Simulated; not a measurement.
**Si: finite-temperature simulation (1820 K)**

System: Si, cell Si64, held well above this temperature first [in the run: it was liquid; mean temperature 1801 K (target 1820 K); density 2.50 g/cm³; mean pressure 0.6 GPa against a target of 0].

Calculation: r2SCAN (plane waves, PAW).

```yaml
number_of_atoms: 64
time_step: 2.0 fs; target pressure 0 GPa
sampled_time: 3.5 ps (NVE); in preparation the cell's shape was held
plane_wave_cutoff: 500 eV
k-points: one point, (1/4, 1/4, 1/4)
Fermi-Dirac width: 0.157 eV
spin: not polarised; no spin-orbit coupling
```

```yaml
mean_temperature: 1801 ± 20 K
mean_pressure: 0.62 ± 0.17 GPa
volume_per_atom: 18.7 Å³
density: 2.50 g/cm³
first peak of g(r): 2.40 Å, height 2.2
first minimum of g(r): near 3.2 Å
coordination of Si (bonds up to Si-Si 3.22 Å): 6.7 (7-fold 30 %, 6-fold 28 %, 8-fold 18 %)
Si-Si-Si angle: mean 99°, spread 32°, most frequent near 94°
state: all species diffuse (liquid)
mean vibrational (phonon) frequency: 5.7 THz
```

Preparation at the same level, by Langevin dynamics: ease 0.15 ps at 1434 K; melt 0.45 ps at 2867 K, volume free at 4 GPa; cool 0.13 ps from 2867 to 1940 K (7000 K/ps); cool 0.36 ps from 1940 to 1820 K (340 K/ps), volume free; settle 0.94 ps at 1820 K, volume free; hold 0.23 ps at 1820 K. Atoms moved only 1.8 Å² (mean square) in the hot stage, so mixing may be incomplete. The cell wasn't fully relaxed to the target pressure: the run's mean is 0.6 GPa. On the run's last frame a denser k-mesh moved the forces by 0.109 eV/Å rms, the static pressure by 0.07 GPa and the free energy by 8 meV/atom, which is about how far such values are converged. Warnings of the run: stress scf threshold loose, symmetry auto disabled.

The cell is small and the run short, so the averages carry size and sampling errors.
